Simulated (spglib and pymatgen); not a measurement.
# Ce12(ReC3)5: a form to analyse

A powder of Ce12(ReC3)5 is hexagonal.

Simulated powder pattern, Cu Kα1, λ = 1.54056 Å (kinematic, ideal powder, no thermal factors, no anomalous dispersion; the 18 strongest lines at most, above 1 %, up to 2θ = 90°):

```csv
2θ (°),I/Imax (%)
16.33,11
19.46,13
30.44,100
33.35,27
34.37,41
34.40,44
37.35,21
38.60,8.5
44.15,6.2
47.63,9.9
49.42,31
54.57,5.8
57.12,5.8
59.13,16
67.80,11
82.72,7.2
82.77,7.0
88.35,5.6
```

Task: Index the lines and give the lattice centring and cell parameters.

Result: Centring P, a = 10.8451 Å, b = 10.8451 Å, c = 5.2142 Å, α = 90.00°, β = 90.00°, γ = 120.00°. Lines: 16.33° (1 1 -2 0), 19.46° (1 0 -1 1), 30.44° (2 1 -3 1), 33.35° (3 0 -3 1), 34.37° (0002), 34.40° (3 1 -4 0), 37.35° (2 2 -4 1), 38.60° (3 1 -4 1), 44.15° (4 1 -5 0), 47.63° (4 1 -5 1), 49.42° (3 1 -4 2), 54.57° (4 2 -6 1), 57.12° (4 1 -5 2), 59.13° (2 1 -3 3), 67.80° (6 1 -7 1), 82.72° (3 1 -4 4), 82.77° (6 2 -8 2), 88.35° (6 1 -7 3). The structure behind the pattern has space group P-62m (No. 189); the lines alone need not fix it.

Coordinates from mp-1203675 of the Materials Project (computed, not measured). Worked out with spglib and pymatgen to 0.01 Å.
